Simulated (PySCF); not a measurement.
Input file for PySCF: R-B3LYP/3-21G on C2H6AlF (SMILES C[CH2][AlH][F]), a point of a torsion scan.

```python
from pyscf import gto, scf, dft, mp
from pyscf.data.elements import chemcore

mol = gto.M(
    atom='''
    C    -0.59160943    0.79644963    0.08045342
    C    -0.78299464   -0.71753497   -0.12061343
    Al   -1.44726389   -1.57620392    1.56380232
    F    -1.74991064   -0.69999738    2.92864492
    H     0.13283979    0.99116126    0.87156414
    H    -1.53048849    1.26776742    0.37211273
    H    -0.23784691    1.27653185   -0.83205525
    H     0.16528517   -1.16050784   -0.45013735
    H    -1.47438431   -0.88496313   -0.95625565
    H    -1.72667778   -3.06744103    1.74273827
    ''',
    basis='3-21g',
    charge=0, spin=0, verbose=3, max_memory=1800)
mf = dft.RKS(mol, xc='b3lyp')
mf.conv_tol = 1e-8
mf.max_cycle = 100
mf.kernel()
if not mf.converged:
    mf = mf.newton().run(mf.mo_coeff, mf.mo_occ)
```

Output:

```
converged SCF energy = -419.868430037628
```

Self-consistency was reached.

Cost: roughly 5 core-seconds.
